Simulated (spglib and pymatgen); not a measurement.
# Cs2KTbCl6: one structure

A powder of Cs2KTbCl6 is cubic.

Simulated powder pattern, Cu Kα, λ = 1.54184 Å (kinematic, ideal powder, no thermal factors, no anomalous dispersion; the 18 strongest lines at most, above 1 %, up to 2θ = 90°):

| 2θ (°) | I/Imax (%) |
|---|---|
| 13.48 | 26 |
| 22.10 | 100 |
| 25.98 | 11 |
| 27.16 | 21 |
| 31.46 | 62 |
| 38.78 | 46 |
| 41.24 | 7.8 |
| 45.09 | 42 |
| 47.28 | 7.1 |
| 50.76 | 23 |
| 53.43 | 7.0 |
| 56.01 | 14 |
| 60.95 | 26 |
| 70.21 | 12 |
| 74.63 | 17 |
| 78.95 | 6.5 |
| 83.22 | 13 |
| 87.44 | 15 |

Question: Index the lines and give the lattice centring and cell parameters.

Answer: Centring F, a = 11.375 Å, b = 11.375 Å, c = 11.375 Å, α = 90.00°, β = 90.00°, γ = 90.00°. Lines: 13.48° (111), 22.10° (220), 25.98° (311), 27.16° (222), 31.46° (400), 38.78° (422), 41.24° (511)+(333), 45.09° (440), 47.28° (531), 50.76° (620), 53.43° (622), 56.01° (444), 60.95° (642), 70.21° (822)+(660), 74.63° (840), 78.95° (664), 83.22° (844), 87.44° (862)+(10 2 0). The structure behind the pattern has space group Fm-3m (No. 225); the lines alone need not fix it.

Structure: Materials Project mp-580631, relaxed with DFT. Analysis: spglib and pymatgen, 0.01 Å.
